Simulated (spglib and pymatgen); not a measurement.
Space group I4₁/a, origin choice 1 (No. 88); a = 5.068 Å, b = 5.068 Å, c = 11.412 Å, α = 90.00°, β = 90.00°, γ = 90.00°

```tsv
atom	site	symmetry	x	y	z
Y	4b	-4..	0.0000	0.0000	0.5000
Cr	4a	-4..	0.0000	0.0000	0.0000
O	16f	1	0.2576	0.1444	0.0775
```

**Question.** Compute the powder pattern for neutron radiation (λ = 1.5401 Å).

**Answer.** Simulated powder pattern, neutron, λ = 1.5401 Å (kinematic, ideal powder, no thermal factors, coherent scattering alone; the 30 strongest lines at most, above 1 %, up to 2θ = 90°):

| 2θ (°) | I/Imax (%) | hkl |
|---|---|---|
| 29.40 | 75 | (112) |
| 38.84 | 19 | (202) |
| 40.36 | 100 | (114) |
| 40.53 | 100 | (121)+(211) |
| 43.44 | 30 | (105) |
| 46.59 | 61 | (213)+(123) |
| 47.96 | 71 | (204) |
| 50.90 | 33 | (220) |
| 54.56 | 30 | (116) |
| 59.50 | 14 | (107) |
| 59.84 | 27 | (303) |
| 59.88 | 75 | (312)+(132) |
| 60.99 | 15 | (224) |
| 67.00 | 34 | (231)+(321) |
| 69.10 | 8.3 | (305) |
| 71.05 | 22 | (118) |
| 71.16 | 14 | (127)+(217) |
| 71.47 | 24 | (233)+(323) |
| 74.86 | 10 | (400) |
| 76.56 | 61 | (208) |
| 77.01 | 41 | (402) |
| 77.85 | 70 | (136)+(316) |
| 78.11 | 8.2 | (411)+(141) |
| 80.09 | 44 | (325)+(235) |
| 82.39 | 11 | (332) |
| 83.37 | 14 | (404) |
| 85.61 | 41 | (240)+(420) |
| 87.70 | 27 | (422)+(242) |
| 88.20 | 30 | (219)+(129) |
| 88.67 | 8.4 | (334) |

The structure is the DFT-relaxed one (GGA, GGA+U or r2SCAN) of Materials Project entry mp-555657. (spglib and pymatgen; tolerance 0.01 Å.)
